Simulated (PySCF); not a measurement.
Gas-phase reaction: H2Se + 2 O → SeO2 + 2 H

Energies from PySCF, thermal terms from the rigid-rotor harmonic-oscillator model, ideal gas at 1 bar. † marks an energy on the PBE0/def2-TZVP geometry and frequencies; other levels use their own. 6-31G* has spherical d functions here. Open shells (unrestricted): O (multiplicity 3), H (multiplicity 2); the rest are closed-shell singlets. Spin-orbit splitting is ignored; it lowers the true energy and changes the entropy of O. B3LYP is the form with VWN-RPA correlation. Se: all electrons, no relativistic terms.

B3LYP/6-31G* gives ΔH°(298 K) = -135 kJ.

Task: What do ωB97X-V/def2-TZVP†, PBE0/def2-TZVP, LDA/def2-TZVP† give?

Result: ωB97X-V/def2-TZVP†: -177 kJ; PBE0/def2-TZVP: -181 kJ; LDA/def2-TZVP†: -420 kJ. For scale, ΔH°(298 K) is -135 kJ at this level, -174 kJ at ωB97M-V/def2-TZVP†, and runs from -850 to 318 kJ over the 20 levels computed († marks an energy on the PBE0/def2-TZVP geometry).
